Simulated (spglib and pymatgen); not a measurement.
Space group Pnma (No. 62); a = 6.348 Å, b = 3.855 Å, c = 7.003 Å, α = β = γ = 90.00°

```tsv
atom	site	symmetry	x	y	z
Hf	4c	.m.	0.0037	0.2500	0.6949
Co	4c	.m.	0.1509	0.2500	0.0655
Si	4c	.m.	0.2830	0.2500	0.3931
```

Task: Which lines does a powder of this crystal give with Cu Kα radiation (λ = 1.54184 Å)?

Result: Simulated powder pattern, Cu Kα, λ = 1.54184 Å (kinematic, ideal powder, no thermal factors, no anomalous dispersion; the 30 strongest lines at most, above 1 %, up to 2θ = 90°):

```csv
2θ (°),d (Å),I/Imax (%),hkl
25.44,3.502,15,(002)
26.39,3.377,56,(011)
28.11,3.174,27,(200)
36.68,2.450,4.9,(210)
37.48,2.400,64,(112)
38.27,2.352,35,(202)
38.94,2.313,100,(211)
41.20,2.191,31,(103)
44.74,2.026,15,(301)
45.42,1.997,26,(013)
47.15,1.927,28,(020)
54.33,1.689,4.4,(022)
55.80,1.647,8.9,(220)
58.13,1.587,4.9,(400)
58.91,1.568,8.4,(303)
59.82,1.546,16,(114)
62.28,1.491,17,(222)
64.38,1.447,17,(123)
64.46,1.445,8.6,(402)
64.92,1.436,19,(411)
67.02,1.396,8.5,(321)
68.62,1.368,10,(105)
74.53,1.273,23,(314)
78.67,1.216,7.5,(323)
81.16,1.185,6.9,(132)
82.07,1.174,12,(231)
83.62,1.156,8.4,(422)
85.09,1.140,5.8,(512)
87.44,1.115,11,(125)
88.97,1.100,8.3,(116)
```

Structure: Materials Project mp-1103227, relaxed with DFT. (spglib and pymatgen; tolerance 0.01 Å.)
